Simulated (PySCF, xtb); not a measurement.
Bonds broken one at a time in the series SiH2(OH)-X. Isolated molecules, 0 K electronic values unless said otherwise. One relaxed conformer stands for each flexible species; it need not be the lowest. Strings in code marks are SMILES.

Quantity: homolytic bond dissociation enthalpy at 298 K (no spin–orbit term), in kcal/mol. Enthalpy corrections at 298 K come from GFN2-xTB frequencies (xtb).

Level 1: PBE0-D4/def2-TZVP (PySCF)
Level 2: B3LYP/3-21G // PBE0-D4/def2-TZVP (PySCF)
Level 3: B3LYP/6-311+G** // PBE0-D4/def2-TZVP (PySCF)
Level 4: PBE/6-31G* // PBE0-D4/def2-TZVP (PySCF)

| species | level 1 | level 2 | level 3 | level 4 |
|---|---|---|---|---|
| Si–O bond of `C[SiH2]O` (C–Si–O–H torsion 70°), giving `C[SiH2]` and `[OH]` | 121.0 | 112.1 | 114.7 | 119.3 |
| C–O bond of `O=C(O)[SiH2]O`, giving `O=[C][SiH2]O` (O–C–Si–O torsion 145°, C–Si–O–H torsion 45°) and `[OH]` | 103.8 | 105.1 | ? | 111.5 |
| O–Si bond of `O[SiH3]`, giving `[OH]` and `[SiH3]` | 118.5 | 107.2 | ? | 116.6 |
| Si–O bond of `O=C[SiH2]O` (O–C–Si–O torsion 0°, C–Si–O–H torsion 0°), giving `O=C[SiH2]` and `[OH]` | 117.9 | 108.2 | 110.4 | 115.9 |
| C–O bond of `CO[SiH2]O` (C–O–Si–O torsion 66°, O–Si–O–H torsion 69°), giving `[CH3]` and `[O][SiH2]O` (O–Si–O–H torsion 179°) | ? | ? | ? | 94.3 |
| C–C bond of `CC[SiH2]O` (C–C–Si–O torsion -58°, C–Si–O–H torsion -73°), giving `[CH2][SiH2]O` and `[CH3]` | 84.5 | 87.3 | ? | ? |
| C–Si bond of `C[SiH2]O` (C–Si–O–H torsion 70°), giving `O[SiH2]` and `[CH3]` | 90.1 | 89.4 | ? | 90.8 |
| C–C bond of `CC(=O)[SiH2]O` (O–C–Si–O torsion 0°, C–Si–O–H torsion 0°), giving `O=[C][SiH2]O` (O–C–Si–O torsion 145°, C–Si–O–H torsion 45°) and `[CH3]` | 76.7 | 78.3 | 70.7 | 80.5 |

**Question.** Fill in the missing entries.

**Answer.** 
- C–O bond of `O=C(O)[SiH2]O`, giving `O=[C][SiH2]O` (O–C–Si–O torsion 145°, C–Si–O–H torsion 45°) and `[OH]`, level 3: 97.4
- O–Si bond of `O[SiH3]`, giving `[OH]` and `[SiH3]`, level 3: 112.2
- C–O bond of `CO[SiH2]O` (C–O–Si–O torsion 66°, O–Si–O–H torsion 69°), giving `[CH3]` and `[O][SiH2]O` (O–Si–O–H torsion 179°), level 1: 91.6
- C–O bond of `CO[SiH2]O` (C–O–Si–O torsion 66°, O–Si–O–H torsion 69°), giving `[CH3]` and `[O][SiH2]O` (O–Si–O–H torsion 179°), level 2: 90.7
- C–O bond of `CO[SiH2]O` (C–O–Si–O torsion 66°, O–Si–O–H torsion 69°), giving `[CH3]` and `[O][SiH2]O` (O–Si–O–H torsion 179°), level 3: 86.5
- C–C bond of `CC[SiH2]O` (C–C–Si–O torsion -58°, C–Si–O–H torsion -73°), giving `[CH2][SiH2]O` and `[CH3]`, level 3: 79.0
- C–C bond of `CC[SiH2]O` (C–C–Si–O torsion -58°, C–Si–O–H torsion -73°), giving `[CH2][SiH2]O` and `[CH3]`, level 4: 88.8
- C–Si bond of `C[SiH2]O` (C–Si–O–H torsion 70°), giving `O[SiH2]` and `[CH3]`, level 3: 85.7
